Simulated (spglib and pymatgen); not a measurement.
This cell was written in a non-standard basis with a shifted origin.

```yaml
crystal:
  lattice:
    - [18.60695, 5.21776, -7.56956]
    - [17.20209, 1.33928, -11.53413]
    - [-11.13320, -4.53299, 0.12299]
  atoms:
    - { symbol: Gd, position: [0.46724, 0.83715, 0.32676] }
    - { symbol: Gd, position: [0.36678, 0.20397, 0.59312] }
    - { symbol: O, position: [0.75598, 0.90757, 0.18592] }
    - { symbol: O, position: [0.78356, 0.73171, 0.53764] }
    - { symbol: O, position: [0.07804, 0.13355, 0.73396] }
    - { symbol: O, position: [0.05046, 0.30941, 0.38224] }
    - { symbol: O, position: [0.57804, 0.63355, 0.73396] }
    - { symbol: O, position: [0.25598, 0.40757, 0.18592] }
    - { symbol: O, position: [0.41701, 0.52056, 0.95994] }
    - { symbol: Sc, position: [0.11131, 0.62246, 0.75614] }
    - { symbol: Sc, position: [0.72271, 0.41866, 0.16374] }
    - { symbol: Sr, position: [0.91701, 0.02056, 0.95994] }
```

Determine the space group and list the independent atoms.

Tetragonal, point group 4/mmm, Pearson symbol tI24; the primitive cell holds 12 atoms. Sites, in one of the equivalent choices of origin:

Space group I4/mmm (No. 139); a = b = 4.046 Å, c = 20.356 Å, α = β = γ = 90.00°

```csv
atom,site,symmetry,x,y,z
Sr,2b,4/mmm,0.0000,0.0000,0.5000
Gd,4e,4mm,0.0000,0.0000,0.3166
Sc,4e,4mm,0.0000,0.0000,0.1019
O,2a,4/mmm,0.0000,0.0000,0.0000
O,4e,4mm,0.0000,0.0000,0.2111
O,8g,2mm.,0.0000,0.5000,0.1130
```

Structure: Materials Project mp-1101990, relaxed with DFT. Worked out with spglib and pymatgen to 0.01 Å.
